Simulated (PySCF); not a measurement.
Gas-phase reaction: ZrCl₃OH + HOCl → ZrCl₂(OH)₂ + 2 Cl

Method: PySCF energies (xtb for GFN2) plus ideal-gas RRHO corrections (1 bar). † marks an energy on the PBE0/def2-TZVP geometry and frequencies; other levels use their own. CCSD(T) freezes the core. Open shells (unrestricted): Cl (multiplicity 2); the rest are closed-shell singlets. GFN2 has no spin-polarisation term. Spin-orbit splitting is ignored; it lowers the true energy and changes the entropy of Cl. B3LYP is the form with VWN-RPA correlation. Zr: scalar-relativistic def2 core potential, no spin-orbit coupling. ZrCl₃OH, ZrCl₂(OH)₂: computed as isolated molecules; such fragments, hydroxides, amides, oligomers or adducts are transient or little studied in the gas. CCSD(T) isn't extrapolated to the basis-set limit.

```
level                ΔH°(298 K), kJ
-------------------  --------------
B3LYP/def2-TZVP†                  …
CCSD(T)/def2-TZVPP†               …
GFN2-xTB                        275
HF/def2-TZVP†                    24
PBE/def2-SVP                      …
PBE0/def2-QZVP†                   …
PBE0/def2-SVP†                  176
PBE0/def2-TZVP                  200
r2SCAN/def2-TZVP†               202
ωB97M-V/def2-TZVP†              200
```

**Question.** Complete the blanks.

**Answer.** 
- B3LYP/def2-TZVP†, ΔH°(298 K), kJ: 178
- CCSD(T)/def2-TZVPP†, ΔH°(298 K), kJ: 174
- PBE/def2-SVP, ΔH°(298 K), kJ: 209
- PBE0/def2-QZVP†, ΔH°(298 K), kJ: 201
